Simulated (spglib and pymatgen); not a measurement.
Total pair distribution g(r) of the ideal crystal, all pairs weighted alike, broadened by a Gaussian of σ = 0.08 Å:

```
r (Å) | g(r)
      1.4 |  0.00
      1.5 | # 0.03
      1.6 | ####### 0.47
      1.7 | ########################## 1.67
      1.8 | ########################### 1.74
      1.9 | ######### 0.56
      2.0 | # 0.05
      2.1 |  0.01
      2.2 | ### 0.20
      2.3 | ############### 0.97
      2.4 | ############################# 1.89
      2.5 | ############################## 1.92
      2.6 | #################### 1.27
      2.7 | ########## 0.65
      2.8 | ################# 1.11
      2.9 | ############################## 1.93
      3.0 | ################### 1.24
      3.1 | ############ 0.80
      3.2 | ############### 0.98
      3.3 | ################# 1.07
      3.4 | ############### 0.94
      3.5 | ############## 0.88
      3.6 | ################### 1.22
      3.7 | ############### 0.97
      3.8 | ######## 0.50
      3.9 | ########## 0.62
      4.0 | ############### 0.94
      4.1 | ################ 1.06
      4.2 | #################### 1.30
      4.3 | ###################### 1.43
      4.4 | ############### 0.95
      4.5 | ######### 0.61
      4.6 | ####### 0.45
      4.7 | ######## 0.52
      4.8 | ############# 0.83
      4.9 | ##################### 1.34
      5.0 | ######################### 1.59
      5.1 | ################# 1.09
      5.2 | ########## 0.67
      5.3 | ############ 0.77
      5.4 | ############# 0.86
      5.5 | ############# 0.87
      5.6 | ############## 0.89
      5.7 | ###################### 1.44
      5.8 | ########################### 1.72
      5.9 | ##################### 1.34
      6.0 | ##################### 1.37
```

Problem. Pick the candidate that matches the pair distribution.
(A) Hf5Si3N, P6₃/mcm (No. 193), a = b = 7.7872 Å, c = 5.5186 Å, α = β = 90.00°, γ = 120.00°
(B) Ca3SiO5, R3m, hexagonal axes (No. 160), a = b = 7.0898 Å, c = 25.8095 Å, α = β = 90.00°, γ = 120.00°
(C) Ca5(SiN3)2, C2/c (No. 15), a = 9.8097 Å, b = 6.0401 Å, c = 12.7263 Å, α = γ = 90.00°, β = 100.26°
(D) Ca4Si3Pd4, C2/c (No. 15), a = 20.8795 Å, b = 5.6914 Å, c = 7.8170 Å, α = γ = 90.00°, β = 109.25°

Solution. C, Ca5(SiN3)2, C2/c (No. 15), a = 9.8097 Å, b = 6.0401 Å, c = 12.7263 Å, α = γ = 90.00°, β = 100.26°

Other candidates: Ca4Si3Pd4, DFT-relaxed, Materials Project mp-17185; Ca3SiO5, DFT-relaxed, Materials Project mp-27917; Hf5Si3N, DFT-relaxed, Materials Project mp-1212442.

Coordinates from mp-571333 of the Materials Project (computed, not measured). Analysis: spglib and pymatgen, 0.01 Å.
